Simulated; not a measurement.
Defect migration in SrMoO4 (C2/c): Sr vacancy, charge state -2. These are PBE, PAW (plane waves to 420 eV) values and carry that method's errors.

96-site cell at the relaxed PBE lattice, the Γ point alone, smearing 0.01 eV, spin-restricted, no finite-size correction. Static, classical nuclei. The charge state is imposed; whether it is stable for some Fermi level was not computed. Forms of the defect that were not tried may lie lower.

Image 2 of the converged band (one Sr atom jumps into the vacancy from a nearby Sr site), 1.06 eV above the start, with the true forces in eV/Å:

```xyz
95
Lattice="15.451 0.000 -0.078 0.000 12.194 0.000 -7.684 0.000 7.766" Properties=species:S:1:pos:R:3:forces:R:3 pbc="T T T"
Sr    -6.734    10.677     6.788   -0.0040   -0.0180    0.0136
Sr     4.850    10.638     2.753   -0.0171    0.0004    0.0410
Sr     0.966    10.673     6.769    0.0009   -0.0144   -0.0165
Sr     2.878     7.628     0.932   -0.0009    0.0068    0.0115
Sr    -1.010     7.677     4.773    0.0004    0.0064   -0.0021
Sr    10.682     7.633     0.945   -0.0060   -0.0041    0.0087
Sr     6.819     7.606     4.754   -0.0076    0.0042    0.0029
Mo     1.017    10.634     2.920   -0.0475    0.0087   -0.0265
Mo    -2.866    10.674     6.775    0.0063   -0.0120    0.0322
Mo     8.714    10.636     2.854   -0.0160   -0.0030    0.0167
Mo     4.741    10.433     6.434    0.0022    0.0205    0.1090
Mo    -0.933     7.589     0.921    0.0103   -0.0322    0.0010
Mo    -4.843     7.562     4.866   -0.0128    0.0136    0.0131
Mo     6.759     7.581     0.892   -0.0014    0.0052   -0.0080
Mo     2.912     7.604     4.841    0.0429   -0.0047    0.0075
O      5.325     8.562     1.295    0.0007    0.0071    0.0037
O      1.440     8.541     5.181    0.0025   -0.0054    0.0236
O     13.091     8.552     1.168   -0.0119   -0.0590   -0.0076
O      9.189     8.583     5.180    0.0049   -0.0141    0.0022
O      2.462     9.684     2.439   -0.0222    0.0388   -0.0101
O     -1.411     9.724     6.323   -0.0083   -0.0037    0.0059
O     10.024     9.559     2.423   -0.0158   -0.0119    0.0129
O      6.315     9.610     6.196   -0.0186   -0.0090    0.0008
O      0.495     8.595     0.516   -0.0055   -0.0082   -0.0067
O     -3.420     8.519     4.531   -0.0014   -0.0145    0.0022
O      8.175     8.566     0.471   -0.0075   -0.0007    0.0038
O      4.357     8.604     4.448   -0.0470   -0.0367   -0.0211
O     -0.340     9.598     3.290    0.0488   -0.0719    0.0016
O     -4.316     9.704     7.193    0.0000   -0.0017   -0.0020
O      7.234     9.698     3.234   -0.0032    0.0079    0.0018
O      3.315     9.465     6.954    0.0485    0.0300   -0.0067
O      2.562     6.626     3.392   -0.0160   -0.0152   -0.0201
O     -1.347     6.611     7.223   -0.0002   -0.0002    0.0092
O     10.246     6.599     3.314    0.0017   -0.0120   -0.0001
O      6.443     6.585     7.177    0.0146   -0.0212   -0.0023
O      5.264    11.634     0.458   -0.0019   -0.0118    0.0220
O      1.427    11.580     4.381   -0.0239    0.0177    0.0068
O     12.670    11.547    -0.021    0.0583   -0.0413    0.1864
O      9.171    11.608     4.289   -0.0097    0.0020    0.0019
O     -0.564     6.631     2.396   -0.0042   -0.0302   -0.0072
O     -4.454     6.584     6.324    0.0013   -0.0150   -0.0011
O      7.168     6.613     2.338   -0.0044   -0.0023    0.0066
O      3.310     6.587     6.250    0.0105   -0.0037    0.0052
O      0.484    11.636     1.521   -0.0186    0.0067   -0.0126
O     -3.277    11.756     5.470    0.0007    0.0201    0.0342
O      8.354    11.659     1.427    0.0021    0.0089   -0.0028
O      4.304    11.460     5.042    0.0317    0.0176    0.0898
Sr     0.935     4.566     2.863    0.0170    0.0156    0.0091
Sr    -2.898     4.584     6.807    0.0070   -0.0061   -0.0011
Sr     8.719     4.570     2.867   -0.0128    0.0091   -0.0067
Sr     4.923     4.527     6.767   -0.0138    0.0129   -0.0213
Sr    -1.699     0.673     1.622    0.2583    0.8428   -0.3575
Sr    -4.784     1.480     4.843    0.0010   -0.0264   -0.0029
Sr     6.743     1.538     1.056   -0.0051   -0.0150   -0.0172
Sr     2.943     1.496     4.782   -0.0158   -0.0079    0.0082
Mo    -2.901     4.562     2.940   -0.0001   -0.0290   -0.0079
Mo    -6.694     4.615     6.775   -0.0046   -0.0307   -0.0003
Mo     4.846     4.603     2.898   -0.0129   -0.0066    0.0000
Mo     1.010     4.583     6.728   -0.0350   -0.0072    0.0081
Mo     2.882     1.555     0.944    0.0041    0.0028    0.0046
Mo    -0.839     1.709     5.134   -0.0291   -0.0591   -0.0809
Mo    10.561     1.556     0.855   -0.0099    0.0098    0.0035
Mo     6.788     1.503     4.813    0.0012   -0.0043    0.0059
O      1.541     2.606     1.384   -0.0367   -0.0214    0.0120
O     -2.393     2.577     5.359    0.0337   -0.0134   -0.0112
O      9.139     2.526     1.351    0.0109   -0.0061    0.0020
O      5.336     2.466     5.231   -0.0018    0.0071   -0.0013
O     -1.503     3.529     2.585   -0.0110   -0.0824   -0.0327
O     -5.276     3.598     6.381   -0.0174    0.0029    0.0031
O      6.281     3.622     2.494   -0.0046   -0.0136   -0.0015
O      2.474     3.625     6.388   -0.0022   -0.0334    0.0033
O      4.357     2.500     0.560   -0.0220   -0.0010    0.0051
O      0.582     2.660     4.569   -0.0716   -0.0749   -0.0085
O     12.017     2.505     0.476    0.0461   -0.0366   -0.0152
O      8.232     2.470     4.382   -0.0069   -0.0107    0.0122
O      3.427     3.619     3.320    0.0056   -0.0052   -0.0023
O     -0.432     3.582     7.112    0.0321    0.0323    0.0290
O     11.112     3.584     3.268    0.0009   -0.0071   -0.0004
O      7.334     3.645     7.043   -0.0065   -0.0164    0.0162
O     -1.143     0.541     3.875   -0.0791   -0.0746   -0.0961
O     -5.260     0.589     7.279   -0.0052    0.0017    0.0071
O      6.350     0.540     3.370    0.0067   -0.0064    0.0196
O      2.461     0.602     7.174    0.0004   -0.0334   -0.0038
O      1.365     5.572     0.481    0.0023   -0.0079    0.0000
O     -2.495     5.563     4.361    0.0199   -0.0385   -0.0189
O      9.049     5.563     0.408    0.0135    0.0047    0.0192
O      5.273     5.568     4.334   -0.0001   -0.0058   -0.0093
O      3.262     0.539     2.368    0.0073    0.0036    0.0070
O     -0.393     0.723     6.546   -0.0176   -0.0197   -0.0316
O     11.134     0.593     2.237    0.0195    0.0417   -0.0237
O      7.171     0.456     6.174   -0.0214    0.0227    0.0504
O      4.438     5.574     1.456    0.0002   -0.0050   -0.0038
O      0.611     5.581     5.307   -0.0037   -0.0158   -0.0010
O     12.173     5.516     1.396    0.0106   -0.0239    0.0068
O      8.373     5.586     5.236   -0.0067   -0.0088    0.0010
```
